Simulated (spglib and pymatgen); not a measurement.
## Ba(GaH)$_{2}$: one structure

```cif
data_H2BaGa2
_chemical_formula_sum 'Ba1 Ga2 H2'
_space_group_name_H-M_alt 'P-3m1'
_space_group_IT_number 164
_space_group_name_Hall '-P 3 2"'
_cell_length_a 4.52619
_cell_length_b 4.52619
_cell_length_c 4.98033
_cell_angle_alpha 90.000
_cell_angle_beta 90.000
_cell_angle_gamma 120.000
loop_
_atom_site_label
_atom_site_type_symbol
_atom_site_symmetry_multiplicity
_atom_site_Wyckoff_symbol
_atom_site_fract_x
_atom_site_fract_y
_atom_site_fract_z
_atom_site_occupancy
Ba1 Ba 1 a 0.00000 0.00000 0.00000 1
Ga1 Ga 2 d 0.33333 0.66667 0.46883 1
H1 H 2 d 0.33333 0.66667 0.13291 1
```

**Question.** Which lines does a powder of this crystal give with Cu Kα1 radiation (λ = 1.54056 Å)?

**Answer.** Simulated powder pattern, Cu Kα1, λ = 1.54056 Å (kinematic, ideal powder, no thermal factors, no anomalous dispersion; the 30 strongest lines at most, above 1 %, up to 2θ = 90°):

```json
[
 {"2θ (°)": "22.67", "d (Å)": "3.920", "I/Imax (%)": "6.9", "hkl": "(1 0 -1 0)"},
 {"2θ (°)": "28.96", "d (Å)": "3.080", "I/Imax (%)": "100", "hkl": "(0 1 -1 1)+(1 0 -1 1)"},
 {"2θ (°)": "36.04", "d (Å)": "2.490", "I/Imax (%)": "16", "hkl": "(0002)"},
 {"2θ (°)": "39.80", "d (Å)": "2.263", "I/Imax (%)": "40", "hkl": "(1 1 -2 0)"},
 {"2θ (°)": "43.00", "d (Å)": "2.102", "I/Imax (%)": "5.0", "hkl": "(1 0 -1 2)+(0 1 -1 2)"},
 {"2θ (°)": "46.29", "d (Å)": "1.960", "I/Imax (%)": "1.0", "hkl": "(2 0 -2 0)"},
 {"2θ (°)": "49.97", "d (Å)": "1.824", "I/Imax (%)": "22", "hkl": "(2 0 -2 1)+(0 2 -2 1)"},
 {"2θ (°)": "54.76", "d (Å)": "1.675", "I/Imax (%)": "28", "hkl": "(1 1 -2 2)"},
 {"2θ (°)": "60.02", "d (Å)": "1.540", "I/Imax (%)": "1.9", "hkl": "(0 2 -2 2)+(2 0 -2 2)"},
 {"2θ (°)": "60.52", "d (Å)": "1.529", "I/Imax (%)": "12", "hkl": "(0 1 -1 3)+(1 0 -1 3)"},
 {"2θ (°)": "65.70", "d (Å)": "1.420", "I/Imax (%)": "19", "hkl": "(1 2 -3 1)+(2 1 -3 1)"},
 {"2θ (°)": "72.25", "d (Å)": "1.307", "I/Imax (%)": "6.6", "hkl": "(3 0 -3 0)"},
 {"2θ (°)": "74.45", "d (Å)": "1.273", "I/Imax (%)": "2.0", "hkl": "(2 1 -3 2)+(1 2 -3 2)"},
 {"2θ (°)": "74.90", "d (Å)": "1.267", "I/Imax (%)": "6.5", "hkl": "(2 0 -2 3)+(0 2 -2 3)"},
 {"2θ (°)": "76.44", "d (Å)": "1.245", "I/Imax (%)": "1.3", "hkl": "(0004)"},
 {"2θ (°)": "80.95", "d (Å)": "1.187", "I/Imax (%)": "1.8", "hkl": "(1 0 -1 4)+(0 1 -1 4)"},
 {"2θ (°)": "83.48", "d (Å)": "1.157", "I/Imax (%)": "8.2", "hkl": "(3 0 -3 2)+(0 3 -3 2)"},
 {"2θ (°)": "85.80", "d (Å)": "1.132", "I/Imax (%)": "4.2", "hkl": "(2 2 -4 0)"},
 {"2θ (°)": "88.35", "d (Å)": "1.105", "I/Imax (%)": "8.7", "hkl": "(1 2 -3 3)+(2 1 -3 3)"},
 {"2θ (°)": "89.84", "d (Å)": "1.091", "I/Imax (%)": "5.4", "hkl": "(1 1 -2 4)"}
]
```

Coordinates from mp-1206799 of the Materials Project (computed, not measured). By spglib and pymatgen, symprec 0.01 Å.
